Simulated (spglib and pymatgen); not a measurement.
## Hf2SnC: one structure

Here is the system:

```yaml
crystal:
  lattice:
    - [3.32679, 0.00000, 0.00000]
    - [-1.66340, 2.88108, 0.00000]
    - [0.00000, 0.00000, 14.41628]
  atoms:
    - { symbol: Hf, position: [0.33333, 0.66667, 0.08439] }
    - { symbol: Hf, position: [0.66667, 0.33333, 0.91561] }
    - { symbol: Hf, position: [0.66667, 0.33333, 0.58439] }
    - { symbol: Hf, position: [0.33333, 0.66667, 0.41561] }
    - { symbol: Sn, position: [0.33333, 0.66667, 0.75000] }
    - { symbol: Sn, position: [0.66667, 0.33333, 0.25000] }
    - { symbol: C, position: [0.00000, 0.00000, 0.00000] }
    - { symbol: C, position: [0.00000, 0.00000, 0.50000] }
```

Determine the space group and list the independent atoms.

Hexagonal, point group 6/mmm, Pearson symbol hP8; the primitive cell holds 8 atoms. Sites, in one of the equivalent choices of origin:

Space group P6₃/mmc (No. 194); a = 3.3268 Å, b = 3.3268 Å, c = 14.4163 Å, α = 90.00°, β = 90.00°, γ = 120.00°

```csv
atom,site,symmetry,x,y,z
Hf,4f,3m.,0.3333,0.6667,0.0844
Sn,2d,-6m2,0.6667,0.3333,0.2500
C,2a,-3m.,0.0000,0.0000,0.0000
```

The structure is the DFT-relaxed one (GGA, GGA+U or r2SCAN) of Materials Project entry mp-4893. Analysis: spglib and pymatgen, 0.01 Å.
